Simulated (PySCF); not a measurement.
Gas-phase reaction: AlF2 + 5 H → AlH3 + 2 HF

Energies from PySCF, thermal terms from the rigid-rotor harmonic-oscillator model, ideal gas at 1 bar. † marks an energy on the PBE0/def2-TZVP geometry and frequencies; other levels use their own. MP2 and CCSD(T) freeze the core. 6-31G* has spherical d functions here. Open shells (unrestricted): AlF2 (multiplicity 2), H (multiplicity 2); the rest are closed-shell singlets. B3LYP is the form with VWN-RPA correlation. AlH3: computed as isolated molecules; such fragments, hydroxides, amides, oligomers or adducts are transient or little studied in the gas. MP2 isn't extrapolated to the basis-set limit. CCSD(T) isn't extrapolated to the basis-set limit.

| level | ΔH°(298 K), kJ |
|---|---|
| B3LYP/6-31G* | -796 |
| B3LYP/def2-TZVP† | … |
| CCSD(T)/def2-SVP† | -824 |
| CCSD(T)/def2-TZVPP† | -868 |
| MP2/def2-SVP† | -750 |
| PBE/def2-TZVP† | -807 |
| PBE0/def2-QZVP† | … |
| LDA/def2-TZVP† | … |
| ωB97M-V/def2-TZVP† | … |
| ωB97X-V/def2-TZVP† | -854 |

Question: Some entries are withheld; supply them.

Answer: 
- B3LYP/def2-TZVP†, ΔH°(298 K), kJ: -860
- PBE0/def2-QZVP†, ΔH°(298 K), kJ: -827
- LDA/def2-TZVP†, ΔH°(298 K), kJ: -914
- ωB97M-V/def2-TZVP†, ΔH°(298 K), kJ: -861
